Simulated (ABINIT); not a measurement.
A self-consistent single point of InN (F-43m, 2 atoms in the cell) with ABINIT.

Computed with LDA (PW92), PAW (JTH v2.0 LDA PAW) (plane waves; ABINIT 10.0.3).

```
CELL_PARAMETERS angstrom
      0.00000     2.44413     2.44413
      2.44413     0.00000     2.44413
      2.44413     2.44413     0.00000
ATOMIC_POSITIONS crystal
  In 0.00000 0.00000 0.00000
  N  0.25000 0.25000 0.25000
```

Reference input (self-consistent single point, DFT, PBE, plane waves, PAW (JTH v2.0 PBE PAW)): pseudos = [In.GGA_PBE-JTH.xml, N.GGA_PBE-JTH.xml]; ecut = 26 Ha; pawecutdg = 52 Ha; pawxcdev = 0; occopt = 3; tsmear = 0.1 eV; ngkpt = 15 15 15; nshiftk = 1; shiftk = 0 0 0; potentials = JTH v2.0 PBE PAW; nband = 14; kptopt = 1. This run's input differs from it in these lines:

```diff
@@ -1,4 +1,4 @@
-# InN, JTH v2.0 PBE PAW
+# InN, JTH v2.0 LDA PAW
 pp_dirpath "./"
-pseudos "In.GGA_PBE-JTH.xml, N.GGA_PBE-JTH.xml"
+pseudos "In.LDA_PW-JTH.xml, N.LDA_PW-JTH.xml"
 acell 3*1.0 Angstrom
```

Its files differ too (potentials: JTH v2.0 PBE PAW → JTH v2.0 LDA PAW).

The program printed (abridged):

```
--- !BeginCycle
solver: {iscf: 17, nstep: 60, nline: 4, wfoptalg: 10, }
tolerances: {toldfe: 1.00E-09, }
...

     iter   Etot(hartree)      deltaE(h)  residm     nres2
 ETOT  1  -68.238800298869    -6.824E+01 1.374E-01 4.000E+01
 ETOT  2  -68.232838352540     5.962E-03 3.986E-02 2.038E+01
 ETOT  3  -68.211392099413     2.145E-02 2.106E-03 1.672E+00
 ETOT  4  -68.211332169986     5.993E-05 7.904E-04 2.594E-01
 ETOT  5  -68.211162587532     1.696E-04 4.732E-04 5.084E-02
   [... 3 lines left out ...]
 ETOT  9  -68.211132250208    -2.000E-08 1.143E-04 1.257E-05
 ETOT 10  -68.211132237736     1.247E-08 5.311E-05 1.064E-07
 ETOT 11  -68.211132237891    -1.550E-10 6.932E-05 2.895E-09
 ETOT 12  -68.211132237895    -3.666E-12 3.830E-05 5.009E-09
 At SCF step   12, etot is converged :
  for the second time, diff in etot=  3.666E-12 < toldfe=  1.000E-09

 Cartesian components of stress tensor (hartree/bohr^3)
  sigma(1 1)= -1.46296012E-04  sigma(3 2)=  0.00000000E+00
  sigma(2 2)= -1.46296012E-04  sigma(3 1)=  0.00000000E+00
  sigma(3 3)= -1.46296012E-04  sigma(2 1)=  0.00000000E+00

 ----iterations are completed or convergence reached----

 reduced coordinates (array xred) for    2 atoms
       0.000000000000      0.000000000000      0.000000000000
       0.250000000000      0.250000000000      0.250000000000
 cartesian forces (eV/Angstrom) at end:
    1      0.00000000000000     0.00000000000000     0.00000000000000
    2     -0.00000000000000    -0.00000000000000    -0.00000000000000
 frms,max,avg= 2.9275556E-30 2.9275556E-30   0.000E+00  0.000E+00  0.000E+00 e/A
   [... lines left out ...]
 Fermi (or HOMO) energy (hartree) =   0.22811   Average Vxc (hartree)=  -0.41950
   [... lines left out ...]
'-kT*entropy'       : -2.61042067768395E-05
total_energy        : -6.82111202879874E+01
total_energy_eV     : -1.85611897767706E+03
...

-Cartesian components of stress tensor (GPa)         [Pressure=  4.3042E+00 GPa]
- sigma(1 1)= -4.30417656E+00  sigma(3 2)=  0.00000000E+00
- sigma(2 2)= -4.30417656E+00  sigma(3 1)=  0.00000000E+00
- sigma(3 3)= -4.30417656E+00  sigma(2 1)=  0.00000000E+00

 Calculation completed.
```

The run converged in 12 iterations. Against the reference run the pressure goes from 14.07 to 4.30 GPa.

The starting cell comes from a database of computed structures (which also holds hypothetical and non-ambient phases and stackings), without a prior relaxation at this level. Its lattice was rescaled by a random factor within 2.5 % of one. With a pressure of about 4 GPa the cell is away from its equilibrium volume at this level. The run gives no clean gap (levels at the Fermi energy touch, overlap or are partly filled at this smearing), which alone does not show that the compound is a metal.

Cost on one core of a shared machine: roughly 3 min.
